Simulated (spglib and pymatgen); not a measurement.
An unreduced description of a crystal follows.

```cif
data_C4B4Y2
_chemical_formula_sum 'B4 C4 Y2'
_space_group_name_H-M_alt 'P 1'
_space_group_IT_number 1
_cell_length_a 7.54358
_cell_length_b 5.33412
_cell_length_c 3.58657
_cell_angle_alpha 90.000
_cell_angle_beta 90.000
_cell_angle_gamma 135.000
loop_
_space_group_symop_operation_xyz
  'x, y, z'
loop_
_atom_site_label
_atom_site_type_symbol
_atom_site_fract_x
_atom_site_fract_y
_atom_site_fract_z
_atom_site_occupancy
B1 B 0.75714 0.75197 0.57604 1
B2 B 0.48436 0.20641 0.57604 1
B3 B 0.98436 0.47919 0.57604 1
B4 B 0.25714 0.47919 0.57604 1
C1 C 0.95855 0.15479 0.57604 1
C2 C 0.28295 0.80359 0.57604 1
C3 C 0.45855 0.47919 0.57604 1
C4 C 0.78295 0.47919 0.57604 1
Y1 Y 0.12075 0.97919 0.07604 1
Y2 Y 0.62075 0.97919 0.07604 1
```

Determine the space group and list the independent atoms.

Tetragonal, point group 4/mmm, Pearson symbol tP10; the primitive cell holds 10 atoms. Sites, in one of the equivalent choices of origin:

Space group P4/mbm (No. 127); a = 5.334 Å, b = 5.334 Å, c = 3.587 Å, α = 90.00°, β = 90.00°, γ = 90.00°

```json
[
 {"atom": "Y", "site": "2a", "symmetry": "4/m..", "x": "0.0000", "y": "0.0000", "z": "0.0000"},
 {"atom": "B", "site": "4h", "symmetry": "m.2m", "x": "0.3636", "y": "0.1364", "z": "0.5000"},
 {"atom": "C", "site": "4h", "symmetry": "m.2m", "x": "0.1622", "y": "0.3378", "z": "0.5000"}
]
```

Coordinates from mp-1078866 of the Materials Project (computed, not measured). (spglib and pymatgen; tolerance 0.01 Å.)
